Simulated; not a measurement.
# the C face of 3C-SiC(111): modes of surface species, part 2 of 3

Aim: bond lengths and vibrational modes of species bound on the C face of 3C-SiC(111).

DFT PBE, scalar-relativistic, plane waves, PAW; PAW set soft_1.

So far. Step 2 (Relaxation of the host): The forces vanish by symmetry. Step 3 (Letting the atoms settle: H): The largest force component left on a free atom is 1.1 meV/Å.

### Step 4. Force constants among chosen sites: H

Only 7 sites are displaced (3 Si, 3 C and 1 H), with their periodic images, and all others stay at rest. This gives the modes that are localised on these sites for less work than the whole matrix.

The input, input.yaml:

```yaml
crystal:
  lattice:
    - [3.0968442942, 0.0, 0.0]
    - [-1.5484221471, 2.6819458304, 0.0]
    - [0.0, 0.0, 50.4039927162]
  atoms:
    - { symbol: Si, position: [0.0, 0.0, 0.1787504874] }
    - { symbol: C, position: [0.3333333333, 0.6666666667, 0.1912921919] }
    - { symbol: Si, position: [0.3333333333, 0.6666666667, 0.2288786824] }
    - { symbol: C, position: [0.6666666667, 0.3333333333, 0.2414123895] }
    - { symbol: Si, position: [0.6666666667, 0.3333333333, 0.2790374379] }
    - { symbol: C, position: [0.0, 0.0, 0.291584053] }
    - { symbol: Si, position: [0.0, 0.0, 0.3292015906] }
    - { symbol: C, position: [0.3333333333, 0.6666666667, 0.341769539] }
    - { symbol: Si, position: [0.3333333333, 0.6666666667, 0.3793727898] }
    - { symbol: C, position: [0.6666666667, 0.3333333333, 0.3912016429] }
    - { symbol: H, position: [0.0, 0.0, 0.1491242945] }
    - { symbol: H, position: [0.6666666667, 0.3333333333, 0.4131448865] }
  periodic: [true, true, false]
kpoints:
  mp_grid: { grid: [10, 10, 1] }
hamiltonian:
  xc: pbe
  pseudopotentials: { kind: paw, paw: { folder: soft_1 } }
scf:
  occupations: { method: gaussian, width: 0.03 }
output:
  eigenvalues: true
phonons:
  method: fd
  supercell: [1, 1, 1]
  displaced_sites: [4, 5, 6, 7, 8, 9, 11]
  rigid_motions: translations
```

Run with:

```console
dft run input.yaml --threads 8 --pin off --max-ram 20480MiB --backend cpu --events-out ev --progress --plain --runs-dir out
```

Numbers of over 12 decimals in the logs are rounded to 6 here.

What it wrote:

```text
[...]
Crystal: 12 atoms, lattice volume = 418.634 Å³
Basis set: ecut = 420 eV, 8137 PW (Γ), exchange–correlation on 48×48×720 points (8 copies of the dense FFT grid, shifted against one another)
Bands: 33, of which v1, the nominal top of the filled ones, is band 21 counted from 1 (20 counted from 0)
Symmetry: 6 space group operations
k-points: 14 of 100 (time reversal used)
[...]
SCF iter   1: F=—  HF=-4477.442826 eV  |F-HF|=—  |Δ(HF+E_count)|=         —  Δρ=7.71e-2  dr2=3.14e1  ethr=3.10e-3  ⟨swp⟩=13.9  Hψ=4323  notcnv=0  defer=5
[...]
SCF iter  14: F=-4467.644252 eV  HF=-4467.644252 eV  |F-HF|=5.82e-11  |Δ(HF+E_count)|=  3.07e-10  Δρ=9.26e-8  dr2=5.93e-11  ethr=1.00e-12  ⟨swp⟩=41.7  Hψ=6231  notcnv=0
SCF 1 converged in 14 iterations: F = -4467.644252 eV  dr2 = 5.93e-11
[...]
Symmetry: 2 space group operations
k-points: 31 of 100 (time reversal used)
[...]
SCF iter   9: F=-4467.644182 eV  HF=-4467.644182 eV  |F-HF|=9.09e-13  |Δ(HF+E_count)|=  2.46e-11  Δρ=2.86e-8  dr2=4.66e-12  ethr=1.00e-12  ⟨swp⟩=9.1  Hψ=6056  notcnv=0
SCF 2 converged in 9 iterations: F = -4467.644182 eV  dr2 = 4.66e-12
[...]
SCF iter   6: F=-4467.644184 eV  HF=-4467.644184 eV  |F-HF|=8.55e-11  |Δ(HF+E_count)|=  2.09e-11  Δρ=1.92e-8  dr2=3.40e-12  ethr=1.00e-12  ⟨swp⟩=8.4  Hψ=6603  notcnv=0
SCF 3 converged in 6 iterations: F = -4467.644184 eV  dr2 = 3.40e-12
[...]
SCF iter   9: F=-4467.644179 eV  HF=-4467.644179 eV  |F-HF|=2.03e-10  |Δ(HF+E_count)|=  1.89e-10  Δρ=2.14e-8  dr2=1.93e-12  ethr=1.00e-12  ⟨swp⟩=9.0  Hψ=5901  notcnv=0
SCF 4 converged in 9 iterations: F = -4467.644179 eV  dr2 = 1.93e-12
[...]
SCF iter   7: F=-4467.644178 eV  HF=-4467.644178 eV  |F-HF|=5.73e-11  |Δ(HF+E_count)|=  7.55e-11  Δρ=1.24e-8  dr2=8.56e-13  ethr=1.00e-12  ⟨swp⟩=8.4  Hψ=6421  notcnv=0
SCF 5 converged in 7 iterations: F = -4467.644178 eV  dr2 = 8.56e-13
[...]
SCF iter   9: F=-4467.644181 eV  HF=-4467.644181 eV  |F-HF|=1.17e-10  |Δ(HF+E_count)|=  1.22e-10  Δρ=2.47e-8  dr2=4.63e-12  ethr=1.00e-12  ⟨swp⟩=9.0  Hψ=5989  notcnv=0
SCF 6 converged in 9 iterations: F = -4467.644181 eV  dr2 = 4.63e-12
[...]
SCF iter   6: F=-4467.644184 eV  HF=-4467.644184 eV  |F-HF|=5.73e-11  |Δ(HF+E_count)|=  3.82e-11  Δρ=1.77e-8  dr2=2.81e-12  ethr=1.00e-12  ⟨swp⟩=8.2  Hψ=6485  notcnv=0
SCF 7 converged in 6 iterations: F = -4467.644184 eV  dr2 = 2.81e-12
[...]
SCF iter   9: F=-4467.644173 eV  HF=-4467.644173 eV  |F-HF|=1.36e-11  |Δ(HF+E_count)|=  5.82e-11  Δρ=2.18e-8  dr2=1.72e-12  ethr=1.00e-12  ⟨swp⟩=9.0  Hψ=5941  notcnv=0
SCF 8 converged in 9 iterations: F = -4467.644173 eV  dr2 = 1.72e-12
[...]
SCF iter   7: F=-4467.644173 eV  HF=-4467.644173 eV  |F-HF|=1.46e-11  |Δ(HF+E_count)|=  9.09e-12  Δρ=1.27e-8  dr2=1.19e-12  ethr=1.00e-12  ⟨swp⟩=8.9  Hψ=5942  notcnv=0
SCF 9 converged in 7 iterations: F = -4467.644173 eV  dr2 = 1.19e-12
[...]
SCF iter   9: F=-4467.644179 eV  HF=-4467.644179 eV  |F-HF|=7.28e-11  |Δ(HF+E_count)|=  9.19e-11  Δρ=2.19e-8  dr2=1.84e-12  ethr=1.00e-12  ⟨swp⟩=9.0  Hψ=5870  notcnv=0
SCF 10 converged in 9 iterations: F = -4467.644179 eV  dr2 = 1.84e-12
[...]
SCF iter   7: F=-4467.644178 eV  HF=-4467.644178 eV  |F-HF|=2.91e-11  |Δ(HF+E_count)|=  4.00e-11  Δρ=1.12e-8  dr2=5.88e-13  ethr=1.00e-12  ⟨swp⟩=8.4  Hψ=6389  notcnv=0
SCF 11 converged in 7 iterations: F = -4467.644178 eV  dr2 = 5.88e-13
[...]
SCF iter  10: F=-4467.644167 eV  HF=-4467.644167 eV  |F-HF|=8.73e-11  |Δ(HF+E_count)|=  8.64e-11  Δρ=1.24e-8  dr2=7.60e-13  ethr=1.00e-12  ⟨swp⟩=8.3  Hψ=5222  notcnv=0
SCF 12 converged in 10 iterations: F = -4467.644167 eV  dr2 = 7.60e-13
[...]
SCF iter   7: F=-4467.644164 eV  HF=-4467.644164 eV  |F-HF|=1.29e-10  |Δ(HF+E_count)|=  8.19e-11  Δρ=1.50e-8  dr2=1.20e-12  ethr=1.00e-12  ⟨swp⟩=8.8  Hψ=5877  notcnv=0
SCF 13 converged in 7 iterations: F = -4467.644164 eV  dr2 = 1.20e-12
[...]
SCF iter   9: F=-4467.644215 eV  HF=-4467.644215 eV  |F-HF|=8.91e-11  |Δ(HF+E_count)|=  1.73e-11  Δρ=1.69e-8  dr2=1.89e-12  ethr=1.00e-12  ⟨swp⟩=8.8  Hψ=5730  notcnv=0
SCF 14 converged in 9 iterations: F = -4467.644215 eV  dr2 = 1.89e-12
[...]
SCF iter   7: F=-4467.644216 eV  HF=-4467.644216 eV  |F-HF|=4.55e-11  |Δ(HF+E_count)|=  7.28e-12  Δρ=1.51e-8  dr2=1.30e-12  ethr=1.00e-12  ⟨swp⟩=8.9  Hψ=5965  notcnv=0
SCF 15 converged in 7 iterations: F = -4467.644216 eV  dr2 = 1.30e-12
SCF converged after 14 iterations
Free energy (F): -4467.644252 eV
[...]
Internal energy: -4467.644252 eV  (E = F + TS)
E sigma→0 (E₀):  -4467.644252 eV
Fermi energy:    -4.027227 eV
[...]
--- Forces (eV/Å), atoms counted from 1 ---
  atom   1  Si     0.00000000    -0.00000000     0.33473915
  atom   2  C      0.00000000     0.00000000    -0.22082378
  atom   3  Si     0.00000000    -0.00000000     0.00009311
  atom   4  C      0.00000000     0.00000000    -0.00059375
  atom   5  Si     0.00000000    -0.00000000     0.00053510
  atom   6  C      0.00000000     0.00000000    -0.00108069
  atom   7  Si     0.00000000    -0.00000000     0.00061277
  atom   8  C      0.00000000     0.00000000    -0.00097406
  atom   9  Si     0.00000000    -0.00000000     0.00013563
  atom  10  C      0.00000000     0.00000000     0.00104046
  atom  11  H      0.00000000     0.00000000    -0.11332839
  atom  12  H     -0.00000000    -0.00000000    -0.00035859
  max |Σ_I F_I| component: 3.05e-6 eV/Å
--- Band table (eV; the first three rows and the last of 14) ---
  k-point 0: bands = [... 17 lower, -5.1350, -5.1350, -4.9371, -4.9371, -1.5878 (-1.5879°), -0.5124, 0.1413, 0.3292, ... 8 higher]
  k-point 1: bands = [... 17 lower, -5.5787, -5.4136, -5.2691, -5.0193, -1.4109 (-1.4111°), -0.3097, 0.3072, 0.5895, ... 8 higher]
  k-point 2: bands = [... 17 lower, -6.1111, -5.6501, -5.6133, -5.3112, -0.9199 (-0.9200°), -0.5026 (-0.5026°), -0.1874 (-0.1876°), 0.2783, ... 8 higher]
  k-point 13: bands = [... 17 lower, -7.5388, -7.4802, -7.3686, -6.9292, -0.9377, -0.8448, -0.1404, -0.1018, ... 8 higher]
  ° read free of the cell's end (the report's vacuum.weakly_bound_levels)
--- Phonons: 14 displaced members + reference (amplitude 0.0025 Å, Σ member SCF iterations 111) ---
  symmetry images taken by strict's conditions (phonons.symmetry_images: auto; settled by no image being taken that strict refuses)
  force constants formed among 7 of 12 sites (Si 4, C 5, Si 6, C 7, Si 8, C 9, H 11); the other 5 at rest. The modes move the named sites alone.
  the frequencies, the zero-point energy and the sums are of the block with the acoustic sum rule laid on its rows. Row sums over every site: 1.2e-3 eV/Å² at the most
  transpose residual: 5.8e-4 eV/Å²
  largest component of a force at the reference: 1.1e-3 eV/Å on a named site, 3.3e-1 eV/Å on a site at rest
  frequencies among the named sites at Γ of the cell (cm⁻¹): 65.90 65.90 128.70 173.42 173.42 237.66 237.66 369.81 551.67 740.46 740.46 746.46 752.02 752.02 765.06 765.06 874.92 893.81 893.81 930.80 2948.93
  unstable modes among the named sites: 0
  frequencies as built, with no sum rule (cm⁻¹): 65.91 65.91 128.68 173.42 173.42 237.67 237.67 369.81 551.67 740.47 740.47 746.46 752.03 752.03 765.06 765.06 874.91 893.82 893.82 930.79 2948.92
  zero-point energy: 0.855983 eV/cell   skipped modes (ω ≤ 0): 0
  not written: the harmonic force-constant file, the file of eigenvectors (these modes' are written with the force constants), the density of states and the dispersion, which are of every site
```

The job ended after 2.1 min (8 threads of Arm Neoverse N1, shared host; peak memory 1.2 GiB).

Reading the cycles: dr2 is the Hartree energy of the density residual (eV), the measure of convergence; HF is the Harris–Foulkes estimate of the energy, which meets the free energy F at convergence.

The other atoms of the cell are at rest; shares are of the kinetic energy, a minus sign marks an imaginary mode, and where like sites share a mode the one named is one choice of several. Modes of the displaced sites:

```tsv
mode	frequency (cm⁻¹)	share of Si (%)	share of C (%)	share of H (%)	site with the largest share	its share (%)
1	65.9	68	31	1	Si9	37
2	65.9	68	31	1	Si9	37
3	128.7	64	35	1	Si9	39
4	173.4	71	29	1	Si5	38
5	173.4	71	29	1	Si5	38
6	237.7	74	26	0	Si7	39
7	237.7	74	26	0	Si7	39
8	369.8	69	30	1	Si5	29
9	551.7	86	13	0	Si5	52
10	740.5	28	40	32	C10	39
11	740.5	28	40	32	C10	39
12	746.5	30	66	4	C10	49
13	752.0	26	74	0	C8	48
14	752.0	26	74	0	C8	48
15	765.1	28	71	0	C6	48
16	765.1	28	71	0	C6	48
17	874.9	22	78	0	C6	50
18	893.8	6	29	65	H12	65
19	893.8	6	29	65	H12	65
20	930.8	29	71	0	C8	43
21	2948.9	0	7	93	H12	93
```

The same force constants with another mass on the added atoms, against the natural mean mass; listed are the real modes with at least half of their motion on these atoms, followed through small steps of mass, less those that pass through avoided crossings, where the squared overlap of new and old mass-weighted patterns is under 0.8. Modes after a change of mass:

```tsv
substitution	mode	frequency (cm⁻¹)	after (cm⁻¹)	ratio
D for H	21	2948.9	2163.0	1.363
```

The highest mode of the block lies at 2948.9 cm⁻¹; the acoustic sum rule moved it by 0.0 cm⁻¹.

### Step 5. Letting the atoms settle: OH

The slab carries OH. Its plane takes the lattice constant of the bulk relaxed at this level. The lowest layers and the H atoms that close the back face are held, and the other atoms relax. The program lengthens the typed cell of 29.1 Å along the normal to 51.9 Å, as its cut-off of the electrostatics needs, and moves no atom.

System of this step: OH on the C face of 3C-SiC(111). The cell holds 13 atoms: 5 Si, 5 C, 2 H and 1 O. Cell: a = 3.097 Å, b = 3.097 Å, c = 51.867 Å, α = 90.0°, β = 90.0°, γ = 120.0°. It derives from SiC. Vacuum lies along c.

The input, input.yaml:

```yaml
crystal:
  lattice:
    - [3.0968445599, 0.0, 0.0]
    - [-1.54842228, 2.6819456003, 0.0]
    - [0.0, 0.0, 29.0665188627]
  atoms:
    - { symbol: Si, position: [0.0, 0.0, 0.30997] }
    - { symbol: C, position: [0.333333, 0.666667, 0.331718] }
    - { symbol: Si, position: [0.333333, 0.666667, 0.396962] }
    - { symbol: C, position: [0.666667, 0.333333, 0.41871] }
    - { symbol: Si, position: [0.666667, 0.333333, 0.483954] }
    - { symbol: C, position: [0.0, 0.0, 0.505702] }
    - { symbol: Si, position: [0.0, 0.0, 0.570946] }
    - { symbol: C, position: [0.333333, 0.666667, 0.592694] }
    - { symbol: Si, position: [0.333333, 0.666667, 0.657938] }
    - { symbol: C, position: [0.666667, 0.333333, 0.679687] }
    - { symbol: H, position: [0.0, 0.0, 0.258595] }
    - { symbol: O, position: [0.666667, 0.333333, 0.727613] }
    - { symbol: H, position: [0.951451, 0.333333, 0.741405] }
  periodic: [true, true, false]
kpoints:
  mp_grid: { grid: [10, 10, 1] }
hamiltonian:
  xc: pbe
  pseudopotentials: { kind: paw, paw: { folder: soft_1 } }
scf:
  occupations: { method: gaussian, width: 0.03 }
output:
  forces: true
  eigenvalues: true
relax:
  adjacent_minimum: "off"
  f_tol: 0.003
  max_steps: 120
  constraints: [{ sites: [0, 1, 10] }]
```

What it wrote:

```text
[...]
Crystal: 13 atoms, lattice volume = 430.787 Å³
Basis set: ecut = 420 eV, 8369 PW (Γ), exchange–correlation on 48×48×720 points (8 copies of the dense FFT grid, shifted against one another)
Bands: 37, of which v1, the nominal top of the filled ones, is band 24 counted from 1 (23 counted from 0)
Symmetry: 1 space group operations
[...]
k-points: 52 of 100 (time reversal used)
[...]
- { symbol: C, position: [6.20060286772125e-5, 0.000184102, 0.283362] }
    - { symbol: Si, position: [5.3452998438022746e-5, 0.000249197, 0.319923] }
    - { symbol: C, position: [0.333409, 0.666913, 0.332071] }
    - { symbol: Si, position: [0.329133, 0.671263, 0.368661] }
    - { symbol: C, position: [0.662619, 0.337798, 0.381059] }
    - { symbol: H, position: [0.0, 0.0, 0.144917] }
    - { symbol: O, position: [0.645332, 0.355123, 0.409373] }
    - { symbol: H, position: [0.815553, 0.184708, 0.416128] }
[key lines of the parts left out:]
SCF converged after 7 iterations
Free energy (F): -5033.599713 eV
Fermi energy:    -4.274153 eV
```

Wall time 4.3 min (8 threads); peak memory 1.4 GiB.

Step by step:

```tsv
step	energy less that of the first step (eV)	largest force component (eV/Å)
1	0.0000	2.7022
2	-0.1055	1.0153
3	-0.1391	0.4584
4	-0.1539	0.4703
5	-0.1475	0.6718
6	-0.1584	0.0684
7	-0.1596	0.0234
8	-0.1598	0.0017
9	-0.1598	0.0017
10	-0.1598	0.0015
```

Relaxation step 5 was tried and not accepted.

The atoms that moved most (Å):

```tsv
atom	dx	dy	dz	length
H13	-0.191	-0.399	0.033	0.443
O12	-0.100	0.058	0.084	0.143
C10	-0.019	0.012	0.008	0.024
Si9	-0.020	0.012	-0.003	0.024
```

The largest force component left on a free atom is 1.5 meV/Å.

### Step 6. Force constants among chosen sites: OH

Only 7 sites are displaced (3 C, 2 Si, 1 O and 1 H), with their periodic images, and all others stay at rest. This gives the modes that are localised on these sites for less work than the whole matrix.

The input, input.yaml:

```yaml
crystal:
  lattice:
    - [3.0968445599, 0.0, 0.0]
    - [-1.54842228, 2.6819456003, 0.0]
    - [0.0, 0.0, 51.8672119442]
  atoms:
    - { symbol: Si, position: [0.0, 0.0, 0.1737079846] }
    - { symbol: C, position: [0.333333, 0.666667, 0.1858956197] }
    - { symbol: Si, position: [0.3333818464, 0.6667365616, 0.2224210116] }
    - { symbol: C, position: [0.6667279356, 0.3334207277, 0.234600605] }
    - { symbol: Si, position: [0.6667204954, 0.3334977841, 0.2711631586] }
    - { symbol: C, position: [6.2006e-05, 0.0001841025, 0.2833616656] }
    - { symbol: Si, position: [5.3453e-05, 0.0002491968, 0.319923087] }
    - { symbol: C, position: [0.3334093408, 0.6669132781, 0.3320714254] }
    - { symbol: Si, position: [0.3291330435, 0.6712629958, 0.3686605786] }
    - { symbol: C, position: [0.6626187386, 0.3377984802, 0.3810587092] }
    - { symbol: H, position: [0.0, 0.0, 0.1449173025] }
    - { symbol: O, position: [0.6453316941, 0.3551231448, 0.4093731101] }
    - { symbol: H, position: [0.8155529392, 0.1847081729, 0.4161282579] }
  periodic: [true, true, false]
kpoints:
  mp_grid: { grid: [10, 10, 1] }
hamiltonian:
  xc: pbe
  pseudopotentials: { kind: paw, paw: { folder: soft_1 } }
scf:
  occupations: { method: gaussian, width: 0.03 }
output:
  eigenvalues: true
phonons:
  method: fd
  supercell: [1, 1, 1]
  displaced_sites: [5, 6, 7, 8, 9, 11, 12]
  rigid_motions: translations
```

What it wrote:

```text
[...]
Crystal: 13 atoms, lattice volume = 430.787 Å³
Basis set: ecut = 420 eV, 8369 PW (Γ), exchange–correlation on 48×48×720 points (8 copies of the dense FFT grid, shifted against one another)
Bands: 37, of which v1, the nominal top of the filled ones, is band 24 counted from 1 (23 counted from 0)
Symmetry: 1 space group operations
k-points: 52 of 100 (time reversal used)
[...]
° read free of the cell's end (the report's vacuum.weakly_bound_levels)
[...]
force constants formed among 7 of 13 sites (C 5, Si 6, C 7, Si 8, C 9, O 11, H 12); the other 6 at rest. The modes move the named sites alone.
[...]
transpose residual: 5.0e-4 eV/Å²
[...]
unstable modes among the named sites: 0
[...]
zero-point energy: 0.894397 eV/cell   skipped modes (ω ≤ 0): 0
[...]
[key lines of the parts left out:]
SCF converged after 16 iterations
Free energy (F): -5033.599713 eV
Fermi energy:    -4.274139 eV
```

The job ended after 12 min (8 threads; peak memory 1.6 GiB).

The other atoms of the cell are at rest; shares are of the kinetic energy, a minus sign marks an imaginary mode, and where like sites share a mode the one named is one choice of several. Modes of the displaced sites:

```tsv
mode	frequency (cm⁻¹)	share of C (%)	share of Si (%)	share of O (%)	share of H (%)	site with the largest share	its share (%)
1	72.4	24	50	24	2	Si9	39
2	73.7	24	50	25	2	Si9	38
3	138.1	28	46	24	1	Si9	35
4	162.7	6	21	72	0	O12	72
5	188.4	28	67	2	2	Si7	59
6	191.1	20	50	27	3	Si7	50
7	214.2	15	41	38	6	O12	38
8	357.7	1	2	1	96	H13	96
9	403.5	26	57	16	1	Si7	56
10	626.0	19	57	24	1	Si9	47
11	655.6	100	0	0	0	C6	99
12	655.7	100	0	0	0	C6	99
13	746.8	70	30	0	0	C8	53
14	748.2	70	29	0	1	C8	51
15	791.1	68	29	0	3	C10	47
16	799.1	70	30	0	0	C10	52
17	832.0	87	12	1	0	C6	66
18	907.5	72	27	2	0	C8	54
19	961.1	66	2	32	0	C10	66
20	1346.3	6	0	5	89	H13	89
21	3556.4	0	0	6	94	H13	94
```

The same force constants with another mass on the added atoms, against the natural mean mass; listed are the real modes with at least half of their motion on these atoms, followed through small steps of mass, less those that pass through avoided crossings, where the squared overlap of new and old mass-weighted patterns is under 0.8. Modes after a change of mass:

```tsv
substitution	mode	frequency (cm⁻¹)	after (cm⁻¹)	ratio
18O	4	162.7	156.0	1.043
D for H	8	357.7	259.7	1.378
D for H	20	1346.3	1015.3	1.326
D for H	21	3556.4	2591.0	1.373
```

The highest mode of the block lies at 3556.4 cm⁻¹; the acoustic sum rule moved it by 0.0 cm⁻¹.

[end of part 2 of 3]

[Logs are printed without paths, hosts, clocks, repeated set-up lines and the standing remarks that a program may print on its own settings, such as how far it seeks lower states.]

[Hosts, paths, dates, database ids (printed as entryN), source tags and the programs' standing remarks are cut or masked in the printed files.]
